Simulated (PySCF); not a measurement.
CF$_{3}$I, triplet, at the geometry of the source list (a higher spin typed on purpose: for a closed-shell molecule this is an excited state) (core potentials on I); CAMB3LYP/def2-SVP in PySCF.

The PySCF input:
```python
from pyscf import gto, scf, dft

mol = gto.Mole()
mol.atom = '''
    F    -0.627000    1.209400   -0.234200
    C    -0.153100   -0.002500   -0.006600
    F    -0.659100   -0.440200    1.132400
    F    -0.562700   -0.798900   -0.977500
    I     2.001800    0.032300    0.086000
'''
mol.basis = 'def2-svp'
mol.ecp = {'I': 'def2-svp'}
mol.charge = 0
mol.spin = 2
mol.verbose = 4
mol.build()

mf = dft.UKS(mol)
mf.xc = 'camb3lyp'
mf.kernel()
```

Q: What does PySCF print? Leave out banner, timings and long lists.

A: 
```
PySCF version 2.14.0

[INPUT] verbose = 4
[INPUT] num. atoms = 5
[INPUT] num. electrons = 58
[INPUT] charge = 0
[INPUT] spin (= nelec alpha-beta = 2S) = 2
[INPUT] symmetry False subgroup None
[INPUT] Mole.unit = angstrom
[INPUT] Symbol           X                Y                Z      unit          X                Y                Z       unit  Magmom
[INPUT]  1 F     -0.627000000000   1.209400000000  -0.234200000000 AA   -1.184858280102   2.285434775049  -0.442573858373 Bohr   0.0
[INPUT]  2 C     -0.153100000000  -0.002500000000  -0.006600000000 AA   -0.289317069671  -0.004724315311  -0.012472192422 Bohr   0.0
[INPUT]  3 F     -0.659100000000  -0.440200000000   1.132400000000 AA   -1.245518488701  -0.831857440034   2.139925863457 Bohr   0.0
[INPUT]  4 F     -0.562700000000  -0.798900000000  -0.977500000000 AA   -1.063348890293  -1.509702200915  -1.847207286762 Bohr   0.0
[INPUT]  5 I      2.001800000000   0.032300000000   0.086000000000 AA    3.782853756154   0.061038153823   0.162516446713 Bohr   0.0

nuclear repulsion = 284.970704751442
number of shells = 34
number of NR pGTOs = 157
number of NR cGTOs = 82
basis = def2-svp
ecp = {'I': 'def2-svp'}

******** <class 'pyscf.dft.uks.UKS'> ********
method = UKS
initial guess = minao
damping factor = 0
level_shift factor = 0
DIIS = <class 'pyscf.scf.diis.CDIIS'>
diis_start_cycle = 1
diis_space = 8
diis_damp = 0
SCF conv_tol = 1e-09
SCF conv_tol_grad = None
SCF max_cycles = 50
direct_scf = True
direct_scf_tol = 1e-13
number electrons alpha = 30  beta = 28
XC library pyscf.dft.libxc version 7.1.2
    S. Lehtola, C. Steigemann, M. J. T. Oliveira, and M. A. L. Marques,  SoftwareX 7, 1–5 (2018)
XC functionals = camb3lyp
    T. Yanai, D. P. Tew, and N. C. Handy,  Chem. Phys. Lett. 393, 51 (2004)
radial grids:
    Treutler-Ahlrichs [JCP 102, 346 (1995); DOI:10.1063/1.469408] (M4) radial grids

becke partition: Becke, JCP 88, 2547 (1988); DOI:10.1063/1.454033
pruning grids: <function nwchem_prune>
grids dens level: 3
symmetrized grids: False
atomic radii adjust function: <function treutler_atomic_radii_adjust>
small_rho_cutoff = 0
Set gradient conv threshold to 3.16228e-05
tot grids = 78864
init E= -604.410899866412

cycle= 1 E= -632.932858213308  delta_E= -28.5  |g|= 2.09  |ddm|= 5.96
cycle= 2 E= -628.094503097432  delta_E= 4.84  |g|= 3.04  |ddm|= 7.26

cycle= 3 E= -634.110031192626  delta_E= -6.02  |g|= 1.01  |ddm|= 6.64

cycle= 4 E= -634.775497554985  delta_E= -0.665  |g|= 0.351  |ddm|= 2.23

cycle= 5 E= -634.807304824632  delta_E= -0.0318  |g|= 0.188  |ddm|= 0.408

cycle= 6 E= -634.820893277736  delta_E= -0.0136  |g|= 0.0565  |ddm|= 0.224

cycle= 7 E= -634.822284049004  delta_E= -0.00139  |g|= 0.0178  |ddm|= 0.0559
cycle= 8 E= -634.822512685779  delta_E= -0.000229  |g|= 0.00231  |ddm|= 0.0323
cycle= 9 E= -634.822518239318  delta_E= -5.55e-06  |g|= 0.00104  |ddm|= 0.00684
cycle= 10 E= -634.82251891484  delta_E= -6.76e-07  |g|= 0.000518  |ddm|= 0.00243
cycle= 11 E= -634.822519046731  delta_E= -1.32e-07  |g|= 0.000143  |ddm|= 0.00111
cycle= 12 E= -634.822519062629  delta_E= -1.59e-08  |g|= 3.38e-05  |ddm|= 0.000609
cycle= 13 E= -634.822519063818  delta_E= -1.19e-09  |g|= 8.64e-06  |ddm|= 0.000124
cycle= 14 E= -634.822519064055  delta_E= -2.37e-10  |g|= 3.64e-06  |ddm|= 5.78e-05
Extra cycle  E= -634.822519064123  delta_E= -6.86e-11  |g|= 2.84e-06  |ddm|= 1.63e-05
converged SCF energy = -634.822519064123  <S^2> = 2.0048039  2S+1 = 3.0032009
```
